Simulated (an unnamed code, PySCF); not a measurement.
System: NaH, net charge 0, singlet state. SMILES: [NaH]
Geometry: optimised at B3LYP-D3(BJ)/def2-TZVP (unnamed code).


Quantity: enthalpy of formation at 298 K (from the atomisation energy, B3LYP-D3(BJ)/def2-TZVP harmonic zero-point and thermal terms from PySCF, and the atoms' enthalpies of formation in the G2/97 table; no spin-orbit terms, and no core term in the frozen-core levels), in kcal/mol. Cores are frozen in the correlated levels unless marked. UHF or UKS for open shells. Spin-orbit coupling is left out. Non-relativistic. The coupled-cluster limit lacks core correlation, which all-electron functionals hold. Basis-set limits of correlation are two-point, X^-3; Hartree-Fock from the larger set.

```json
[
 {"level": "HF/6-31G", "program": "unnamed code", "enthalpy of formation at 298 K (kcal/mol)": "58.9"},
 {"level": "HF/def2-SVP", "program": "unnamed code", "enthalpy of formation at 298 K (kcal/mol)": "58.1"}
]
```

### Question
Estimate the value at CCSD(T)/CBS(def2-TZVPPD,def2-QZVPPD) as computed with the unnamed code.

### Answer
33.2 kcal/mol, so HF/def2-SVP differs from it by 24.9 kcal/mol.
